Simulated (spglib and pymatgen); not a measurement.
**RbMnO₄: one structure**

This cell was written in a non-standard basis with a shifted origin.

```xyz
24
Lattice="-6.6399 -9.2722 -4.2133 9.1228 0.7589 -2.3766 7.0526 -0.1114 2.8011" Properties=species:S:1:pos:R:3 pbc="T T T"
Mn     4.1834    -8.1106    -4.0110
Mn    -0.5359    -4.8980    -2.2821
Mn     5.5947    -0.3062     0.9409
Mn    10.3141    -3.5188    -0.7880
O      7.2722    -4.5416    -3.8277
O      0.6135    -5.9784    -2.0042
O      2.8499    -8.0844    -3.1155
O     15.0924     0.0235     0.0663
O     11.6288    -3.1164    -1.6190
O      3.8086    -7.6814    -5.5131
O      9.1647    -2.4384    -1.0660
O     -1.6517    -8.0971    -3.2660
O      6.1606    -5.0088    -1.0476
O     11.4299    -0.3197     0.1958
O      3.6175    -3.4080    -2.0226
O      4.5388    -1.3518     0.3429
O      5.2394    -7.0650    -3.4131
O      2.7845    -4.8718    -4.0260
O      6.9282    -0.3324     0.0453
O     -0.0589    -3.4337    -1.8453
Rb     7.9669    -6.9859    -2.3092
Rb     3.3517    -6.1438    -0.9371
Rb     1.8113    -1.4309    -0.7609
Rb     6.4264    -2.2730    -2.1330
```

Question: Find the space group, the conventional cell and the occupied Wyckoff positions.

Answer: Orthorhombic, point group mmm, Pearson symbol oP24; the primitive cell holds 24 atoms. Sites, in one of the equivalent choices of origin:

Space group Pnma (No. 62); a = 9.4982 Å, b = 5.6437 Å, c = 7.5893 Å, α = β = γ = 90.00°

```csv
atom,site,symmetry,x,y,z
Rb,4c,.m.,0.1849,0.7500,0.1554
Mn,4c,.m.,0.4414,0.2500,0.1993
O,8d,1,0.4186,0.0185,0.3191
O,4c,.m.,0.3281,0.2500,0.0429
O,4c,.m.,0.0984,0.2500,0.3775
```

The structure is the DFT-relaxed one (GGA, GGA+U or r2SCAN) of Materials Project entry mp-18301. Analysis: spglib and pymatgen, 0.01 Å.
